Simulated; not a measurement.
Space group Fddd, origin choice 1 (No. 70); a = 5.1153 Å, b = 8.6979 Å, c = 8.9832 Å, α = 90.00°, β = 90.00°, γ = 90.00°

```json
[
 {"atom": "Si", "site": "16f", "symmetry": ".2.", "x": "0.0000", "y": "0.3450", "z": "0.0000"},
 {"atom": "Zr", "site": "8a", "symmetry": "222", "x": "0.0000", "y": "0.0000", "z": "0.0000"}
]
```

### Question
Which lines does a powder of this crystal give with Cu Kα radiation (λ = 1.54184 Å)?

### Answer
Simulated powder pattern, Cu Kα, λ = 1.54184 Å (kinematic, ideal powder, no thermal factors, no anomalous dispersion; the 30 strongest lines at most, above 1 %, up to 2θ = 90°):

```json
[
 {"2θ (°)": "22.46", "I/Imax (%)": "58", "hkl": "(111)"},
 {"2θ (°)": "28.57", "I/Imax (%)": "46", "hkl": "(022)"},
 {"2θ (°)": "36.26", "I/Imax (%)": "18", "hkl": "(113)"},
 {"2θ (°)": "37.02", "I/Imax (%)": "100", "hkl": "(131)"},
 {"2θ (°)": "40.15", "I/Imax (%)": "40", "hkl": "(004)"},
 {"2θ (°)": "40.59", "I/Imax (%)": "78", "hkl": "(202)"},
 {"2θ (°)": "40.94", "I/Imax (%)": "18", "hkl": "(220)"},
 {"2θ (°)": "41.53", "I/Imax (%)": "4.4", "hkl": "(040)"},
 {"2θ (°)": "47.11", "I/Imax (%)": "49", "hkl": "(133)"},
 {"2θ (°)": "55.21", "I/Imax (%)": "5.2", "hkl": "(115)"},
 {"2θ (°)": "55.89", "I/Imax (%)": "5.0", "hkl": "(311)"},
 {"2θ (°)": "56.83", "I/Imax (%)": "9.0", "hkl": "(151)"},
 {"2θ (°)": "58.68", "I/Imax (%)": "12", "hkl": "(224)"},
 {"2θ (°)": "59.47", "I/Imax (%)": "5.9", "hkl": "(242)"},
 {"2θ (°)": "63.58", "I/Imax (%)": "20", "hkl": "(135)"},
 {"2θ (°)": "64.21", "I/Imax (%)": "19", "hkl": "(331)"},
 {"2θ (°)": "64.58", "I/Imax (%)": "6.1", "hkl": "(153)"},
 {"2θ (°)": "65.99", "I/Imax (%)": "4.2", "hkl": "(026)"},
 {"2θ (°)": "67.95", "I/Imax (%)": "15", "hkl": "(062)"},
 {"2θ (°)": "71.51", "I/Imax (%)": "14", "hkl": "(333)"},
 {"2θ (°)": "73.26", "I/Imax (%)": "13", "hkl": "(206)"},
 {"2θ (°)": "74.15", "I/Imax (%)": "6.5", "hkl": "(400)"},
 {"2θ (°)": "75.36", "I/Imax (%)": "11", "hkl": "(260)"},
 {"2θ (°)": "78.84", "I/Imax (%)": "3.5", "hkl": "(155)"},
 {"2θ (°)": "81.29", "I/Imax (%)": "4.7", "hkl": "(422)"},
 {"2θ (°)": "84.75", "I/Imax (%)": "9.1", "hkl": "(137)"},
 {"2θ (°)": "85.32", "I/Imax (%)": "9.0", "hkl": "(335)"},
 {"2θ (°)": "86.71", "I/Imax (%)": "4.4", "hkl": "(008)"},
 {"2θ (°)": "87.85", "I/Imax (%)": "8.6", "hkl": "(404)"},
 {"2θ (°)": "89.03", "I/Imax (%)": "16", "hkl": "(264)"}
]
```

The structure was relaxed: PBE, not spin-polarised, no dispersion term. The cell is a decorated prototype, which may or may not be a known phase. By spglib and pymatgen, symprec 0.01 Å.
